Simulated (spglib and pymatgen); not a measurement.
# Ce3Si2Rh3 structure problem

Space group Pnma (No. 62); a = 7.727 Å, b = 14.880 Å, c = 5.656 Å, α = β = γ = 90.00°

| atom | site | symmetry | x | y | z |
|---|---|---|---|---|---|
| Ce | 4c | .m. | 0.1626 | 0.2500 | 0.1182 |
| Ce | 8d | 1 | 0.0271 | 0.1078 | 0.6437 |
| Si | 8d | 1 | 0.3743 | 0.1012 | 0.3558 |
| Rh | 8d | 1 | 0.1629 | 0.0363 | 0.0951 |
| Rh | 4c | .m. | 0.1887 | 0.7500 | 0.0812 |

Primitive lattice vectors (Å):
```
 7.7269   0.0000   0.0000
 0.0000  14.8800   0.0000
 0.0000   0.0000   5.6560
```

**Question.** Compute the reciprocal basis b1, b2, b3 (a_i·b_j = 2π δ_ij).

**Answer.** rows in 1/Å:
```
0.8132  0.0000  0.0000
0.0000  0.4223  0.0000
0.0000  0.0000  1.1109
```

Zone volume 0.3814 Å⁻³.

**Question.** How many irreducible k-points remain of a Γ-centred 6×4×8 mesh, with time reversal?

**Answer.** 60 of 192.

Coordinates from mp-623044 of the Materials Project (computed, not measured). Analysis: spglib and pymatgen, 0.01 Å.
